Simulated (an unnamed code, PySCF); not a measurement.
Isomers of H4Si2: 1 is [SiH2]=[SiH2], 2 is [SiH][SiH3]; one conformer of each (the lowest of an xTB search), B3LYP-D3(BJ)/def2-TZVP minima.
Isomer 1 (charge 0, multiplicity 1):
```json
[
 {"atom": "Si", "x (Å)": "1.0725", "y (Å)": "0.0275", "z (Å)": "-0.1189"},
 {"atom": "Si", "x (Å)": "-1.0725", "y (Å)": "-0.0275", "z (Å)": "0.1189"},
 {"atom": "H", "x (Å)": "1.8271", "y (Å)": "1.1869", "z (Å)": "0.4026"},
 {"atom": "H", "x (Å)": "1.8403", "y (Å)": "-1.2332", "z (Å)": "-0.0371"},
 {"atom": "H", "x (Å)": "-1.8405", "y (Å)": "1.2331", "z (Å)": "0.0371"},
 {"atom": "H", "x (Å)": "-1.8270", "y (Å)": "-1.1870", "z (Å)": "-0.4026"}
]
```
Isomer 2 (charge 0, multiplicity 1, Z-matrix in Å and degrees):
```
Si
H 1 1.4846
H 1 1.4892 2 107.81
H 1 1.4894 2 107.79 3 -116.32
Si 1 2.3972 2 114.29 4 -121.60
H 5 1.5235 1 88.27 2 -179.66
```

No zero-point or thermal terms.

Cores are frozen in the correlated methods.

The values were computed with the unnamed code with Gaussian orbitals; PySCF for the dispersion terms. Each number belongs to the level named beside it.

```tsv
level	electronic energy of isomer 2 less that of isomer 1 (eV)
PBE-D4/def2-TZVPP	0.426
BLYP-D3(BJ)/def2-TZVPP	0.347
BLYP-D4/def2-TZVPP	0.348
B3LYP-D4/def2-TZVPP	0.292
PBE0-D4/def2-TZVPP	0.347
MP2/cc-pV(D+d)Z	0.305
MP2/cc-pV(Q+d)Z	0.360
CCSD(T)/cc-pV(D+d)Z	?
CCSD(T)/cc-pV(T+d)Z	0.287
```

Question: Some entries are withheld; supply them.

Answer: 
- CCSD(T)/cc-pV(D+d)Z, electronic energy of isomer 2 less that of isomer 1 (eV): 0.253
